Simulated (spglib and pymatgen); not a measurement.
## Cs₂NaDyCl₆: a form to analyse

Input:

```
Cs2NaDyCl6
1.0
    0.00000     5.45737     5.45737
    5.45737     0.00000     5.45737
    5.45737     5.45737     0.00000
Cs Na Dy Cl
2 1 1 6
Direct
  0.75000   0.75000   0.75000
  0.25000   0.25000   0.25000
  0.50000   0.50000   0.50000
  0.00000   0.00000   0.00000
  0.75780   0.24220   0.24220
  0.24220   0.75780   0.75780
  0.24220   0.75780   0.24220
  0.75780   0.24220   0.75780
  0.24220   0.24220   0.75780
  0.75780   0.75780   0.24220
```

Q: Reduce this cell to its standard setting and name the space group.

A: Cubic, point group m-3m, Pearson symbol cF40; the primitive cell holds 10 atoms. Sites, in one of the equivalent choices of origin:

Space group Fm-3m (No. 225); a = 10.9147 Å, b = 10.9147 Å, c = 10.9147 Å, α = 90.00°, β = 90.00°, γ = 90.00°

```tsv
atom	site	symmetry	x	y	z
Cs	8c	-43m	0.2500	0.2500	0.2500
Na	4b	m-3m	0.5000	0.5000	0.5000
Dy	4a	m-3m	0.0000	0.0000	0.0000
Cl	24e	4m.m	0.0000	0.0000	0.2422
```

Coordinates from mp-1110563 of the Materials Project (computed, not measured). (spglib and pymatgen; tolerance 0.01 Å.)
